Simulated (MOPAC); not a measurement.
Input file for MOPAC: PM6 on C4H8 (SMILES C=CCC), a point of a torsion scan.

```
PM6 1SCF PRECISE CHARGE=0 THREADS=1
C4H8

C      0.14292608 1     0.83191951 1    -1.72681868 1
C      0.65452024 1     0.51647464 1    -0.55200720 1
C     -0.10849427 1     0.27084285 1     0.71515700 1
C     -1.58293170 1    -0.06026687 1     0.51832724 1
H     -0.91701691 1     0.91044056 1    -1.89591088 1
H      0.77038900 1     1.01168592 1    -2.58350768 1
H      1.73074288 1     0.45912886 1    -0.43940974 1
H      0.37399402 1    -0.55314721 1     1.24962549 1
H     -0.01269861 1     1.15769138 1     1.35069385 1
H     -2.03909715 1    -0.31292606 1     1.47301026 1
H     -1.69396931 1    -0.90815184 1    -0.15348132 1
H     -2.12007678 1     0.78760878 1     0.10072413 1
```

Program output:

```
*******************************************************************************
 **                                                                           **
 **                              MOPAC v23.2.5                                **
 **                                                                           **
 *******************************************************************************
 ** MOPAC's Digital Object Identifier: https://doi.org/10.5281/zenodo.6511958 **
 **                                                                           **
 ** Please cite the open-source release paper for use of this MOPAC version:  **
 ** J. E. Moussa and J. J. P. Stewart (2026)                                  **
 ** MOPAC: An open-source semiempirical molecular orbital program             **
 ** J. Open Source Softw., 11(119), 8025, https://doi.org/10.21105/joss.08025 **
 *******************************************************************************

                              PM6 CALCULATION RESULTS

 *******************************************************************************
 *  PM6        - The PM6 Hamiltonian to be used
 *
 *
 *
 *                 CHARGE ON SYSTEM = 0
 *
 *
 *
 *  PRECISE    - TIGHTER CRITERIA TO BE USED
 *  1SCF       - DO 1 SCF AND THEN STOP
 *  THREADS=1  - MULTI-THREADING NOT USED
 *  T=         - A TIME OF 172800.0 SECONDS REQUESTED
 *  DUMP=N     - RESTART FILE WRITTEN EVERY 7200.0 SECONDS REQUESTED
 *******************************************************************************
PM6 1SCF PRECISE CHARGE=0 THREADS=1
 C4H8

   ATOM   CHEMICAL          X               Y               Z
  NUMBER   SYMBOL      (ANGSTROMS)     (ANGSTROMS)     (ANGSTROMS)

     1       C          0.14292608  *   0.83191951  *  -1.72681868  *
     2       C          0.65452024  *   0.51647464  *  -0.55200720  *
     3       C         -0.10849427  *   0.27084285  *   0.71515700  *
     4       C         -1.58293170  *  -0.06026687  *   0.51832724  *
     5       H         -0.91701691  *   0.91044056  *  -1.89591088  *
     6       H          0.77038900  *   1.01168592  *  -2.58350768  *
     7       H          1.73074288  *   0.45912886  *  -0.43940974  *
     8       H          0.37399402  *  -0.55314721  *   1.24962549  *
     9       H         -0.01269861  *   1.15769138  *   1.35069385  *
    10       H         -2.03909715  *  -0.31292606  *   1.47301026  *
    11       H         -1.69396931  *  -0.90815184  *  -0.15348132  *
    12       H         -2.12007678  *   0.78760878  *   0.10072413  *



          CARTESIAN COORDINATES

    NO.       ATOM           X           Y           Z

     1         C          0.1429      0.8319     -1.7268
     2         C          0.6545      0.5165     -0.5520
     3         C         -0.1085      0.2708      0.7152
     4         C         -1.5829     -0.0603      0.5183
     5         H         -0.9170      0.9104     -1.8959
     6         H          0.7704      1.0117     -2.5835
     7         H          1.7307      0.4591     -0.4394
     8         H          0.3740     -0.5531      1.2496
     9         H         -0.0127      1.1577      1.3507
    10         H         -2.0391     -0.3129      1.4730
    11         H         -1.6940     -0.9082     -0.1535
    12         H         -2.1201      0.7876      0.1007

 General Reference for PM6:
 "Optimization of Parameters for Semiempirical Methods V: Modification of NDDO Approximations
 and Application to 70 Elements", J. J. P. Stewart, J. Mol. Mod., 13, 1173-1213 (2007)
 URL: https://link.springer.com/article/10.1007/s00894-007-0233-4

           Empirical Formula: C4 H8  =    12 atoms



      MOLECULAR POINT GROUP   :   C1


      RHF CALCULATION, NO. OF DOUBLY OCCUPIED LEVELS = 12


 -------------------------------------------------------------------------------
 PM6 1SCF PRECISE CHARGE=0 THREADS=1
 C4H8



     1SCF WAS SPECIFIED, SO BFGS WAS NOT USED
     SCF FIELD WAS ACHIEVED


                              PM6 CALCULATION
                                                       MOPAC v23.2.5 Linux




          FINAL HEAT OF FORMATION =          3.10095 KCAL/MOL =      12.97435 KJ/MOL


          COSMO AREA              =        109.13 SQUARE ANGSTROMS
          COSMO VOLUME            =         94.65 CUBIC ANGSTROMS

          IONIZATION POTENTIAL    =         10.068412 EV
          HOMO LUMO ENERGIES (EV) =        -10.068  1.388
          NO. OF FILLED LEVELS    =         12
          MOLECULAR WEIGHT        =         56.1072         POINT GROUP:  C1

          MOLECULAR DIMENSIONS (Angstroms)

            Atom       Atom       Distance
            H    10    H     6     5.10912
            H     8    H    12     3.05377
            H    11    H     9     2.87074


          SCF CALCULATIONS        =          1





   ATOM   CHEMICAL          X               Y               Z
  NUMBER   SYMBOL      (ANGSTROMS)     (ANGSTROMS)     (ANGSTROMS)

     1       C          0.14292608  *   0.83191951  *  -1.72681868  *
     2       C          0.65452024  *   0.51647464  *  -0.55200720  *
     3       C         -0.10849427  *   0.27084285  *   0.71515700  *
     4       C         -1.58293170  *  -0.06026687  *   0.51832724  *
     5       H         -0.91701691  *   0.91044056  *  -1.89591088  *
     6       H          0.77038900  *   1.01168592  *  -2.58350768  *
     7       H          1.73074288  *   0.45912886  *  -0.43940974  *
     8       H          0.37399402  *  -0.55314721  *   1.24962549  *
     9       H         -0.01269861  *   1.15769138  *   1.35069385  *
    10       H         -2.03909715  *  -0.31292606  *   1.47301026  *
    11       H         -1.69396931  *  -0.90815184  *  -0.15348132  *
    12       H         -2.12007678  *   0.78760878  *   0.10072413  *

                             CARTESIAN COORDINATES

   1    C        0.142926080     0.831919510    -1.726818680
   2    C        0.654520240     0.516474640    -0.552007200
   3    C       -0.108494270     0.270842850     0.715157000
   4    C       -1.582931700    -0.060266870     0.518327240
   5    H       -0.917016910     0.910440560    -1.895910880
   6    H        0.770389000     1.011685920    -2.583507680
   7    H        1.730742880     0.459128860    -0.439409740
   8    H        0.373994020    -0.553147210     1.249625490
   9    H       -0.012698610     1.157691380     1.350693850
  10    H       -2.039097150    -0.312926060     1.473010260
  11    H       -1.693969310    -0.908151840    -0.153481320
  12    H       -2.120076780     0.787608780     0.100724130


           Empirical Formula: C4 H8  =    12 atoms



      MOLECULAR POINT GROUP   :   C1


                  EIGENVALUES
 -28.53898 -25.64025 -22.63393 -18.70992 -16.36098 -15.41878 -14.37880 -13.42389
 -12.48458 -12.13822 -11.63395 -10.06841   1.38791   4.20138   4.47881   5.58742
   5.78163   5.96976   6.15724   6.18338   6.39833   6.65683   6.73772   6.99679


              NET ATOMIC CHARGES AND DIPOLE CONTRIBUTIONS

  ATOM NO.   TYPE          CHARGE      No. of ELECS.   s-Pop       p-Pop
    1          C          -0.371067        4.3711     1.11471     3.25636
    2          C          -0.084541        4.0845     1.10705     2.97749
    3          C          -0.246543        4.2465     1.07415     3.17239
    4          C          -0.448502        4.4485     1.07786     3.37064
    5          H           0.154880        0.8451     0.84512
    6          H           0.148941        0.8511     0.85106
    7          H           0.125457        0.8745     0.87454
    8          H           0.135937        0.8641     0.86406
    9          H           0.141499        0.8585     0.85850
   10          H           0.143098        0.8569     0.85690
   11          H           0.151726        0.8483     0.84827
   12          H           0.149115        0.8509     0.85089
 DIPOLE           X         Y         Z       TOTAL
 POINT-CHG.     0.011    -0.093     0.522     0.530
 HYBRID        -0.038    -0.004    -0.007     0.039
 SUM           -0.027    -0.096     0.515     0.524


          ATOMIC ORBITAL ELECTRON POPULATIONS

     Atom    s        px        py        pz
    1  C   1.11471   1.13435   1.06369   1.05831
    2  C   1.10705   1.05257   0.95471   0.97022
    3  C   1.07415   0.99659   1.13368   1.04212
    4  C   1.07786   1.03893   1.16640   1.16532
    5  H   0.84512
    6  H   0.85106
    7  H   0.87454
    8  H   0.86406
    9  H   0.85850
   10  H   0.85690
   11  H   0.84827
   12  H   0.85089

 **********************
 *                    *
 * JOB ENDED NORMALLY *
 *                    *
 **********************




 == MOPAC DONE ==
```

The run finished.

Cost: roughly 0.020 core-seconds.
